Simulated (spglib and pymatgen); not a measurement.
**Ba$_{3}$NbFe$_{3}$(SiO$_{7}$)$_{2}$ in P321**

Space group P321 (No. 150); a = b = 8.7042 Å, c = 5.3193 Å, α = β = 90.00°, γ = 120.00°

| atom | site | symmetry | x | y | z |
|---|---|---|---|---|---|
| Ba | 3e | .2. | 0.0000 | 0.4286 | 0.0000 |
| Nb | 1a | 32. | 0.0000 | 0.0000 | 0.0000 |
| Fe | 3f | .2. | 0.2555 | 0.2555 | 0.5000 |
| Si | 2d | 3.. | 0.6667 | 0.3333 | 0.4765 |
| O | 6g | 1 | 0.4772 | 0.3012 | 0.3518 |
| O | 6g | 1 | 0.1048 | 0.2166 | 0.2236 |
| O | 2d | 3.. | 0.3333 | 0.6667 | 0.2203 |

### Question
Decompose the zone-centre vibrations into irreducible representations and say which are IR or Raman active.

### Answer
Point group 32, 23 atoms in the primitive cell, 69 modes. Γ = 10A1 + 13A2 + 23E. Acoustic: A2 + E. IR active: 12A2 + 22E. Raman active: 10A1 + 22E. Silent: none. (Labels as in phonopy's character tables, standard setting.)

Structure: Materials Project mp-31758, relaxed with DFT. By spglib and pymatgen, symprec 0.01 Å.
